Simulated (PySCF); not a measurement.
A run for PySCF: R-M06-2X/def2-TZVPP on disilene (SMILES [SiH2]=[SiH2]).

```python
from pyscf import gto, dft

mol = gto.M(
    atom='''
    Si    1.05522231   -0.00180867    0.22745664
    Si   -1.05522248    0.00185089   -0.22745560
    H     1.83703457    1.23819190    0.03598538
    H     1.84885353   -1.22025795   -0.03905088
    H    -1.84894725    1.22023597    0.03906268
    H    -1.83694068   -1.23821215   -0.03599820
    ''',
    basis='def2-tzvpp',
    charge=0, spin=0, verbose=4, max_memory=1800)
mf = dft.RKS(mol, xc='m062x').density_fit(auxbasis='def2-universal-jkfit')
mf.grids.level = 4
mf.conv_tol = 1e-9
mf.max_cycle = 150
mf.kernel()
mf.dip_moment()
```

Give the final energy of this run.

-581.2786 hartree.
